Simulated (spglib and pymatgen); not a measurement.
**NaVF$_{3}$ in Pm-3m**

Space group Pm-3m (No. 221); a = b = c = 4.1678 Å, α = β = γ = 90.00°

```tsv
atom	site	symmetry	x	y	z
Na	1a	m-3m	0.0000	0.0000	0.0000
V	1b	m-3m	0.5000	0.5000	0.5000
F	3c	4/mm.m	0.0000	0.5000	0.5000
```

In a 2×2×2 supercell of the conventional cell, repeated periodically, the V atom at (0.5000, 0.5000, 0.5000) of the first cell is removed; no atom relaxes.

### Question
What space group results, and how do the sites split?

### Answer
Cubic, point group m-3m (order 48, from 48), Pearson symbol cP39. Sites in one of the equivalent settings:

Space group Pm-3m (No. 221); a = b = c = 8.336 Å, α = β = γ = 90.00°

```
atom  site  symmetry       x       y       z
----  ----  --------  ------  ------  ------
Na      8g       .3m  0.2500  0.2500  0.2500
V       3d    4/mm.m  0.0000  0.0000  0.5000
V       3c    4/mm.m  0.0000  0.5000  0.5000
V       1b      m-3m  0.5000  0.5000  0.5000
F       6e      4m.m  0.0000  0.0000  0.2500
F      12h     mm2..  0.0000  0.2500  0.5000
F       6f      4m.m  0.2500  0.5000  0.5000
```

Structure: Materials Project mp-20572, relaxed with DFT. Analysis: spglib and pymatgen, 0.01 Å.
